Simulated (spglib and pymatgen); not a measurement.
Consider the following.

```yaml
crystal:
  lattice:
    - [-1.92481, 1.92481, 6.66397]
    - [1.92481, -1.92481, 6.66397]
    - [1.92481, 1.92481, -6.66397]
  atoms:
    - { symbol: Tb, position: [0.33444, 0.33444, 0.00000] }
    - { symbol: Tb, position: [0.66556, 0.66556, 0.00000] }
    - { symbol: Sb, position: [0.00000, 0.00000, 0.00000] }
    - { symbol: O, position: [0.75000, 0.25000, 0.50000] }
    - { symbol: O, position: [0.25000, 0.75000, 0.50000] }
```

Task: What is the symmetry of this crystal? Give space group, standard cell and sites.

Result: Tetragonal, point group 4/mmm, Pearson symbol tI10; the primitive cell holds 5 atoms. Sites, in one of the equivalent choices of origin:

Space group I4/mmm (No. 139); a = 3.850 Å, b = 3.850 Å, c = 13.328 Å, α = 90.00°, β = 90.00°, γ = 90.00°

| atom | site | symmetry | x | y | z |
|---|---|---|---|---|---|
| Tb | 4e | 4mm | 0.0000 | 0.0000 | 0.3344 |
| Sb | 2a | 4/mmm | 0.0000 | 0.0000 | 0.0000 |
| O | 4d | -4m2 | 0.0000 | 0.5000 | 0.2500 |

The structure is the DFT-relaxed one (GGA, GGA+U or r2SCAN) of Materials Project entry mp-755713. Worked out with spglib and pymatgen to 0.01 Å.
